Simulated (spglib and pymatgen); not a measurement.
**Li$_{2}$TiO$_{3}$ in Immm**

Space group Immm (No. 71); a = 2.9474 Å, b = 3.9873 Å, c = 9.0733 Å, α = β = γ = 90.00°

```tsv
atom	site	symmetry	x	y	z
Li	4i	mm2	0.0000	0.0000	0.3300
Ti	2a	mmm	0.0000	0.0000	0.0000
O	2d	mmm	0.0000	0.5000	0.0000
O	4j	mm2	0.5000	0.0000	0.1477
```

Describe the stacking of atomic layers parallel to (110) and the surface mesh of an ideal cut.

Surface mesh 4.958 Å × 5.170 Å, angle 118.7°, area 22.49 Å². The stacking repeats (up to a lateral shift) every 2.370 Å. Layers (atoms within 0.1 Å grouped), per mesh:

```tsv
layer	height (Å)	atoms	formal charge	gap to next (Å)
1	0.00	Li2 Ti	+6	1.19
2	1.19	O3	-6	1.19
```

With formal charges Li +1, Ti +4, O -2: every repeat unit of whole layers carries a dipole, Tasker type III (polar); the ideal cut needs charge compensation.

Structure: Materials Project mp-1222656, relaxed with DFT. Analysis: spglib and pymatgen, 0.01 Å.
